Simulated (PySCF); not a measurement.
Gas-phase reaction: 6 SiHF + 4 H ⇌ i-Si₄H₁₀ + 2 SiF₃

Method: PySCF energies plus ideal-gas RRHO corrections (1 bar). † marks an energy on the PBE0/def2-TZVP geometry and frequencies; other levels use their own. 6-31G* has spherical d functions here. Open shells (unrestricted): H (multiplicity 2), SiF₃ (multiplicity 2); the rest are closed-shell singlets. SiHF: computed as isolated molecules; such fragments, hydroxides, amides, oligomers or adducts are transient or little studied in the gas. The harmonic model lacks anharmonicity and excited electronic states, which grow with temperature; levels with a mode under 35 cm⁻¹ are left out. Internal rotation in i-Si₄H₁₀ is treated as a harmonic vibration of one conformer, which makes the entropy rough.

ΔH° and ΔS° at 298 K: BLYP/def2-TZVP† -1640 kJ, -918 J/K; HF/6-31G* -1583 kJ, -925 J/K; HF/def2-TZVP† -1621 kJ, -918 J/K.

**Question.** With the heat capacities included, give log10 K (1 bar) at 1000, 1400, 1600, 2000, 2500 K from BLYP/def2-TZVP†, HF/6-31G*, HF/def2-TZVP†.

**Answer.** 
| T (K) | BLYP/def2-TZVP† | HF/6-31G* | HF/def2-TZVP† |
|---|---|---|---|
| 1000 | 37.6 | 34.1 | 36.5 |
| 1400 | 13.3 | 10.6 | 12.6 |
| 1600 | 5.8 | 3.3 | 5.1 |
| 2000 | -4.7 | -6.8 | -5.2 |
| 2500 | -12.9 | -14.7 | -13.3 |
